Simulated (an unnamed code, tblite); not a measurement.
Breaking a bond: SO, triplet.

GFN2-xTB, 300 K electronic temperature (tblite); MRCISD+Q = FIC MRCISD+Q on CASSCF(12,8)/cc-pVQZ, frozen core in the unnamed code.

Energies relative to the lowest point of each curve near equilibrium, in kJ/mol; the last columns give the difference from MRCISD+Q:

```tsv
R / Å	GFN2-xTB	MRCISD+Q	GFN2-xTB − MRCISD+Q
1.19	364.6	446.6	-82.0
1.24	214.4	274.1	-59.7
1.32	73.7	104.9	-31.2
1.40	12.5	24.6	-12.1
1.44	1.5	6.9	-5.4
1.48	0.0	0.0	0.0
1.51	3.8	0.5	3.3
1.56	17.6	9.6	8.0
1.63	48.4	34.9	13.5
1.72	100.7	80.6	20.1
1.84	181.6	151.8	29.8
2.00	293.4	247.5	45.9
2.21	428.6	354.8	73.8
2.46	558.7	445.0	113.8
2.71	652.0	—	—
3.01	720.6	—	—
```

GFN2-xTB is furthest from MRCISD+Q at 2.46 (113.8 kJ/mol, above); its mean absolute difference over the points is 35.6 kJ/mol.

Dashes: no converged value, or the column stops at the first point that the program doubted or that broke a chosen test of continuity, which isn't proof of a fault.
